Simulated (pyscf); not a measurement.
Single points on ωB97X-D3(BJ)/def2-SVP structures (PySCF, gas phase). MP2 and CC: frozen core, UHF for open shells. ΔMP2 is the change of the MP2 total energy from the triple- to the quadruple-zeta basis.

Estimate the classical barrier height and the reaction energy of HO–SiH₂–Cl (SMILES O[SiH2]Cl) + HF (SMILES F) → HO–SiH₂–F (SMILES O[SiH2]F) + HCl (SMILES Cl) at CCSD(T)/def2-TZVPP + ΔMP2(QZVPP). The step runs on the singlet surface, breaks Cl–Si, F–H and forms F–Si, Cl–H; take the separated reactants as zero.

ΔE‡ = 25.4 kcal/mol, ΔE = -10.7 kcal/mol. Zero-point energy shifts the barrier by +0.3 kcal/mol. It is a four-centre exchange, with an imaginary mode of 446i cm⁻¹. On the reactant side the descent ends in a complex, 6.9 kcal/mol under the separated species and 29.8 kcal/mol under the saddle at ωB97X-D3(BJ)/def2-TZVP. At ωB97X-D3(BJ) the barrier from the zero used here is 22.9 kcal/mol. One saddle was located; it need not be the lowest between these sides. The CCSD(T) − MP2 part came from the unnamed code, without density fitting, on the same reference.
